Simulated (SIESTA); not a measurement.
Input and output of a relaxation of the atoms for the (001) slab of Os (cut from a parent of space group no. 194; 10 atoms in the cell) (SIESTA).

Method of the run: GGA PBE, numerical atomic orbitals DZP, PseudoDojo PBE standard norm-conserving potentials (rewritten from UPF to PSML) (SIESTA).

The change in words: 10 atoms deep slab; MD.TypeOfRun: default → Broyden; MD.Steps: default → 40; MD.MaxForceTol: default → 0.02 eV/Ang. Reference geometry:
```
Os
1.0
    2.71635     0.00000     0.00000
   -1.35817     2.35243     0.00000
    0.00000     0.00000    20.44758
Os
4
Direct
  0.66667   0.33333   0.34234
  0.33333   0.66667   0.44745
  0.66667   0.33333   0.55255
  0.33333   0.66667   0.65766
```

Reference input (self-consistent single point, DFT, GGA PBE, numerical atomic orbitals DZP, PseudoDojo PBE standard norm-conserving potentials (rewritten from UPF to PSML)): XC.functional = GGA; XC.authors = PBE; potentials = PseudoDojo PBE standard; PAO.BasisSize = DZP; PAO.EnergyShift = 0.01 Ry; MeshCutoff = 300 Ry; kgrid.MonkhorstPack = 6 6 1; OccupationFunction = FD; ElectronicTemperature = 1160.45 K; MaxSCFIterations = 150; SCF.Mixer.Method = Pulay; SCF.Mixer.Weight = 0.25. This run's input differs from it in these lines:

```diff
@@ -4,3 +4,3 @@
 
-NumberOfAtoms                4
+NumberOfAtoms                10
 NumberOfSpecies              1
@@ -13,3 +13,3 @@
     -2.566578779    4.445444648    0.000000000
-     0.000000000    0.000000000   38.640333670
+     0.000000000    0.000000000   63.008820699
 %endblock LatticeVectors
@@ -17,6 +17,12 @@
 %block AtomicCoordinatesAndAtomicSpecies
-     2.566581346    1.481813401   13.228093188  1
-    -0.000002567    2.963631247   17.289501380  1
-     2.566581346    1.481813401   21.350832291  1
-    -0.000002567    2.963631247   25.412240482  1
+     2.566581346    1.481813401   13.228071818  1
+    -0.000002567    2.963631247   17.289557391  1
+     2.566581346    1.481813401   21.350916947  1
+    -0.000002567    2.963631247   25.412339512  1
+     2.566581346    1.481813401   29.473699067  1
+    -0.000002567    2.963631247   33.535121632  1
+     2.566581346    1.481813401   37.596481188  1
+    -0.000002567    2.963631247   41.657903752  1
+     2.566581346    1.481813401   45.719263308  1
+    -0.000002567    2.963631247   49.780748882  1
 %endblock AtomicCoordinatesAndAtomicSpecies
@@ -42,2 +48,5 @@
 Diag.ParallelOverK           true
+MD.TypeOfRun                 Broyden
+MD.Steps                     40
+MD.MaxForceTol               0.02 eV/Ang
 WriteForces                  true
```

Output, abridged:

```
        iscf     Eharris(eV)        E_KS(eV)     FreeEng(eV)     dDmax    Ef(eV) dHmax(eV)
   scf:    1   -27411.956860   -27498.469233   -27498.660976  1.064850 -1.276576 41.299614
   scf:    2     2377.218818   -17762.421714   -17762.622868  1.485489 -5.064883982.434550
   scf:    3   -25491.127666   -27381.259491   -27381.546977  1.738800 -2.888409110.985123
   scf:    4   -27425.458421   -27465.299091   -27465.538164  0.491847 -2.433608 59.077584
   scf:    5   -27528.990847   -27511.718445   -27511.924198  0.196548 -2.636044 28.999303
   [... 74 lines left out ...]
   scf:   80   -27522.337942   -27522.337944   -27522.565852  0.000033 -3.129500  0.001580
   scf:   81   -27522.337945   -27522.337944   -27522.565852  0.000006 -3.129502  0.001073
   scf:   82   -27522.337945   -27522.337945   -27522.565852  0.000009 -3.129507  0.001445
   scf:   83   -27522.337944   -27522.337944   -27522.565852  0.000009 -3.129506  0.000895
SCF Convergence by DM+H criterion
max |DM_out - DM_in|         :     0.0000093250
max |H_out - H_in|      (eV) :     0.0008946006
SCF cycle converged after 83 iterations

Using DM_out to compute the final energy and forces

siesta: E_KS(eV) =           -27522.3379

siesta: E_KS - E_eggbox =    -27522.3379

siesta: Atomic forces (eV/Ang):
     1   -0.000033    0.000020    0.342710
   [... lines left out ...]
outcell: Cell volume (Ang**3)        :    213.0613
        iscf     Eharris(eV)        E_KS(eV)     FreeEng(eV)     dDmax    Ef(eV) dHmax(eV)
outcell: Cell volume (Ang**3)        :    213.0613
        iscf     Eharris(eV)        E_KS(eV)     FreeEng(eV)     dDmax    Ef(eV) dHmax(eV)
   [... lines left out ...]
   scf:    7   -27522.379649   -27522.357436   -27522.579801  0.003554 -3.111254  1.033621
   [... 139 lines left out ...]
   scf:  147   -27522.372960   -27522.372964   -27522.594772  0.000065 -3.112516  0.003925
   scf:  148   -27522.372953   -27522.372960   -27522.594771  0.000080 -3.112574  0.011117
   scf:  149   -27522.372935   -27522.372951   -27522.594768  0.000082 -3.112518  0.022424
   scf:  150   -27522.372957   -27522.372958   -27522.594772  0.000067 -3.112504  0.009060
SCF_NOT_CONV: SCF did not converge in maximum number of steps (required).
SCF_NOT_CONV: SCF did not converge in maximum number of steps (required).
Geom step, scf iteration, dDmax, dHmax:    2   150      0.000067     0.000666
Geom step, scf iteration, dDmax, dHmax:    2   150      0.000067     0.000666

ABNORMAL_TERMINATION
ABNORMAL_TERMINATION
Stopping Program from Node:    0
Stopping Program from Node:    0
```

The relaxation ended unconverged. 

The starting cell has typed, rounded lattice constants, without a prior relaxation at this level. The slab is cut from that crystal, and its faces start unrelaxed. Its lattice was rescaled by up to half a per cent. Values carry the incompleteness of an atom-centred basis.

Cost on one core of a shared machine: roughly 10 min.
